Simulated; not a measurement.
System: SnH (chair-type functionalised monolayer).

The cell holds 4 atoms: 2 Sn and 2 H. Cell: a = 4.632 Å, b = 4.632 Å, c = 31.800 Å, α = 90.0°, β = 90.0°, γ = 120.0°. Vacuum lies along c.

```xyz
4
Lattice="4.6321 0.0000 0.0000 -2.3161 4.0115 0.0000 0.0000 0.0000 31.8000" Properties=species:S:1:pos:R:3
Sn    0.0000    2.6744   16.3134
Sn    2.3161    1.3372   15.4866
H     0.0000    2.6744   18.0412
H     2.3161    1.3372   13.7588
```

The structure was relaxed with PBEsol. The runs that relaxed it are not among those shown.

Gaps computed with an electronic-structure code without a self-energy: PBEsol 0.60 eV.

Question: Estimate the G0W0@PBEsol gap with 3×3×1 mesh, 1145 empty bands, screening to 90 eV, PAW set soft_1 files.

About 1.00 eV: on its mesh the run moves the gap from 0.58 eV by +0.42 eV. Bands and cutoff are finite, so the gap is not at the basis limit. The miss can reach some tenths of an eV and take either sign; the mesh is an error of its own. The mesh in the plane is coarse for a sheet; gap and any exciton binding can still move on denser ones. The many-body steps are scalar-relativistic: spin-orbit coupling is not in them.

Measured cost of this study's runs, whether or not they are used above (PBEsol, SnH, 4 atoms, cutoff 420 eV), all on 8 threads of Arm Neoverse V1, shared host:

| run | k-mesh | empty bands | screening cutoff | frequencies | wall time |
| --- | --- | --- | --- | --- | --- |
| SCF and bands | 6×6×1 | – | – | – | 2.5 s |
| G0W0 | 3×3×1 | 1145 | 90 eV | contour deformation | 2.9 min |

[Paths, hosts, dates, memory and timing lines, banners, echoed tables and standing remarks are left out of the program output.]

[Logs are printed without paths, hosts, clocks, repeated set-up lines and the standing remarks that a program may print on its own settings, such as how far it seeks lower states.]

[Runs of the session that timed out or met a known fault of the program may be left out.]

[Cells called generated may have been cut or substituted from an entry of the Crystallography Open Database or the Materials Project.]

[Hosts, paths, dates, database ids (printed as entryN), source tags and the programs' standing remarks are cut or masked in the printed files.]
